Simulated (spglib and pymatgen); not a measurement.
Ba₅B₃CNO₉: orthorhombic, a = 10.5845 Å, b = 15.0052 Å, c = 8.0952 Å, α = 90.00°, β = 90.00°, γ = 90.00°.

Task: Compute d for (-2 3 3) and (2 -1 1) and their interplanar angle.

Result: d(-2 3 3) = 2.167 Å, d(2 -1 1) = 4.248 Å, angle between normals 91.7°; both lie in the zone [3 4 -2].

Task: Compute d for (3 0 -2) and (301) and their interplanar angle.

Result: d(3 0 -2) = 2.660 Å, d(301) = 3.234 Å, angle between normals 64.6°; both lie in the zone [0 -1 0].

Task: Give the spacings of the planes (2 1 -1) and (103) and the angle between them.

Result: d(2 1 -1) = 4.248 Å, d(103) = 2.615 Å, angle between normals 108.1°; both lie in the zone [3 -7 -1].

Coordinates from mp-560326 of the Materials Project (computed, not measured). Analysis: spglib and pymatgen, 0.01 Å.
